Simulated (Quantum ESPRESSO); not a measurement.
Quantum ESPRESSO run on Pd (Fm-3m, 1 atom in the cell): self-consistent single point

Computed with PBE, PSlibrary PAW (PBE, semicore) pseudopotentials (plane waves; Quantum ESPRESSO 7.5).

This input was run:

```fortran
&control
 calculation = 'scf'
 prefix = 'scf'
 outdir = './out'
 pseudo_dir = './'
 verbosity = 'high'
 tprnfor = .true.
 tstress = .true.
/
&system
 ibrav = 0
 nat = 1
 ntyp = 1
 ecutwfc = 65
 ecutrho = 585
 occupations = 'smearing'
 smearing = 'fd'
 degauss = 0.0073499
/
&electrons
 conv_thr = 1.0d-10
 mixing_beta = 0.4
/
ATOMIC_SPECIES
Pd   106.4200  Pd.pbe-spn-kjpaw_psl.1.0.0.UPF
ATOMIC_POSITIONS crystal
Pd    0.00000000    0.00000000    0.00000000
K_POINTS automatic
14 14 14  0 0 0
CELL_PARAMETERS angstrom
   0.00000000     1.95083500     1.95083500
   1.95083500     0.00000000     1.95083500
   1.95083500     1.95083500     0.00000000
```

The program printed (abridged):

```
     file Pd.pbe-spn-kjpaw_psl.1.0.0.UPF: wavefunction(s)  4S 5S 4D renormalized
     Message from routine setup:
     using ibrav=0 with symmetry is DISCOURAGED, use correct ibrav instead
     G-vector sticks info
     --------------------
     sticks:   dense  smooth     PW     G-vecs:    dense   smooth      PW
     Sum        1099     499    163                23973     7119    1363

     bravais-lattice index     =            0
     lattice parameter (alat)  =       5.2136  a.u.
     unit-cell volume          =     100.2047 (a.u.)^3
     number of atoms/cell      =            1
     number of atomic types    =            1
     number of electrons       =        18.00
     number of Kohn-Sham states=           13
     kinetic-energy cutoff     =      65.0000  Ry
     charge density cutoff     =     585.0000  Ry
     scf convergence threshold =      1.0E-10
     mixing beta               =       0.4000
     number of iterations used =            8  plain     mixing
     Exchange-correlation= SLA  PW   PBX  PBC
                           (   1   4   3   4   0   0   0)

     crystal axes: (cart. coord. in units of alat)
               a(1) = (   0.000000   0.707107   0.707107 )
               a(2) = (   0.707107   0.000000   0.707107 )
               a(3) = (   0.707107   0.707107   0.000000 )

     reciprocal axes: (cart. coord. in units 2 pi/alat)
               b(1) = ( -0.707107  0.707107  0.707107 )
               b(2) = (  0.707107 -0.707107  0.707107 )
               b(3) = (  0.707107  0.707107 -0.707107 )

     ./Pd.pbe-spn-kjpaw_psl.1.0.0.UPF
     Pseudo is Projector augmented-wave + core cor, Zval = 18.0
     Shape of augmentation charge: PSQ
     Using radial grid of 1235 points,  6 beta functions with:
     Q(r) pseudized with 0 coefficients

     atomic species   valence    mass     pseudopotential
     Pd               18.00   106.42000     Pd( 1.00)

     48 Sym. Ops., with inversion, found

   Cartesian axes

     site n.     atom                  positions (alat units)
         1        Pd     tau(   1) = (   0.0000000   0.0000000   0.0000000  )

   Crystallographic axes

     site n.     atom                  positions (cryst. coord.)
         1        Pd     tau(   1) = (  0.0000000  0.0000000  0.0000000  )

     number of k points=   104  Fermi-Dirac smearing, width (Ry)=  0.0073
                       cart. coord. in units 2pi/alat
        k(    1) = (   0.0000000   0.0000000   0.0000000), wk =   0.0007289
        k(    2) = (   0.0505076   0.0505076  -0.0505076), wk =   0.0058309
        k(    3) = (   0.1010153   0.1010153  -0.1010153), wk =   0.0058309
   [... 101 lines left out ...]

     Dense  grid:    23973 G-vectors     FFT dimensions: (  45,  45,  45)

     Smooth grid:     7119 G-vectors     FFT dimensions: (  27,  27,  27)

     Initial potential from superposition of free atoms

     starting charge      17.9996, renormalised to      18.0000

     Self-consistent Calculation

     iteration #  1     ecut=    65.00 Ry     beta= 0.40
     Davidson diagonalization with overlap

---- Real-time Memory Report at c_bands before calling an iterative solver
           122 MiB given to the printing process from OS
            42 MiB allocation reported by mallinfo(arena+hblkhd)
------------------
     ethr =  1.00E-02,  avg # of iterations =  4.0

     Threshold (ethr) on eigenvalues was too large:
     Diagonalizing with lowered threshold

     Davidson diagonalization with overlap

---- Real-time Memory Report at c_bands before calling an iterative solver
           143 MiB given to the printing process from OS
            48 MiB allocation reported by mallinfo(arena+hblkhd)
------------------
     ethr =  8.33E-05,  avg # of iterations =  2.6

     total energy              =    -512.02709788 Ry
     estimated scf accuracy    <       0.01440179 Ry

     iteration #  2     ecut=    65.00 Ry     beta= 0.40
     Davidson diagonalization with overlap

---- Real-time Memory Report at c_bands before calling an iterative solver
           144 MiB given to the printing process from OS
            49 MiB allocation reported by mallinfo(arena+hblkhd)
------------------
     ethr =  8.00E-05,  avg # of iterations =  2.0

     total energy              =    -512.03019542 Ry
     estimated scf accuracy    <       0.00114921 Ry

     iteration #  3     ecut=    65.00 Ry     beta= 0.40
     Davidson diagonalization with overlap

---- Real-time Memory Report at c_bands before calling an iterative solver
           145 MiB given to the printing process from OS
            49 MiB allocation reported by mallinfo(arena+hblkhd)
------------------
     ethr =  6.38E-06,  avg # of iterations =  1.9

     total energy              =    -512.03022610 Ry
     estimated scf accuracy    <       0.00027417 Ry

   [... 6 blocks of this kind left out ...]

     iteration # 10     ecut=    65.00 Ry     beta= 0.40
     Davidson diagonalization with overlap

---- Real-time Memory Report at c_bands before calling an iterative solver
           147 MiB given to the printing process from OS
            51 MiB allocation reported by mallinfo(arena+hblkhd)
------------------
     ethr =  5.61E-12,  avg # of iterations =  3.0

     total energy              =    -512.03024127 Ry
     estimated scf accuracy    <          1.8E-10 Ry

     iteration # 11     ecut=    65.00 Ry     beta= 0.40
     Davidson diagonalization with overlap

---- Real-time Memory Report at c_bands before calling an iterative solver
           147 MiB given to the printing process from OS
            51 MiB allocation reported by mallinfo(arena+hblkhd)
------------------
     ethr =  9.96E-13,  avg # of iterations =  2.0

     End of self-consistent calculation

          k = 0.0000 0.0000 0.0000 (   893 PWs)   bands (ev):

   -64.4135 -29.9117 -29.9117 -29.9117  12.6226  16.9164  16.9164  16.9164
    18.5094  18.5094  36.9772  41.6702  41.6702

     occupation numbers
     1.0000   1.0000   1.0000   1.0000   1.0000   1.0000   1.0000   1.0000
     1.0000   1.0000   0.0000   0.0000   0.0000

          k = 0.0505 0.0505-0.0505 (   902 PWs)   bands (ev):

   -64.4109 -29.9321 -29.9147 -29.9147  12.8067  16.8525  16.9794  16.9794
    18.4795  18.4795  37.1595  40.5063  41.8723

     occupation numbers
     1.0000   1.0000   1.0000   1.0000   1.0000   1.0000   1.0000   1.0000
     1.0000   1.0000   0.0000   0.0000   0.0000

   [... 102 blocks of this kind left out ...]

     the Fermi energy is    19.7511 ev

!    total energy              =    -512.03024127 Ry
     estimated scf accuracy    <          1.0E-12 Ry
     smearing contrib. (-TS)   =      -0.00513623 Ry
     internal energy E=F+TS    =    -512.02510504 Ry

     The total energy is F=E-TS. E is the sum of the following terms:
     one-electron contribution =     -75.67224830 Ry
     hartree contribution      =      51.20129213 Ry
     xc contribution           =     -30.84447601 Ry
     ewald contribution        =    -201.47533390 Ry
     one-center paw contrib.   =    -255.23433896 Ry
      -> PAW hartree energy AE =     190.43428269 Ry
      -> PAW hartree energy PS =    -188.72311076 Ry
      -> PAW xc energy AE      =    -286.23390508 Ry
      -> PAW xc energy PS      =      29.28839420 Ry
      -> total E_H with PAW    =      52.91246405 Ry
      -> total E_XC with PAW   =    -287.78998689 Ry

     convergence has been achieved in  11 iterations

     Forces acting on atoms (cartesian axes, Ry/au):

     atom    1 type  1   force =     0.00000000    0.00000000    0.00000000

     Total force =     0.000000     Total SCF correction =     0.000000

          total   stress  (Ry/bohr**3)                   (kbar)     P=       42.58
   0.00028943  -0.00000000  -0.00000000           42.58       -0.00       -0.00
  -0.00000000   0.00028943   0.00000000           -0.00       42.58        0.00
   0.00000000  -0.00000000   0.00028943            0.00       -0.00       42.58

   JOB DONE.
```

The run converged in 11 iterations.

The starting cell has typed, rounded lattice constants, without a prior relaxation at this level. Its lattice was rescaled by up to half a per cent. Spin polarisation is off. With a pressure of about 4 GPa the cell is away from its equilibrium volume at this level.

Cost on one core of a shared machine: roughly 40 s.
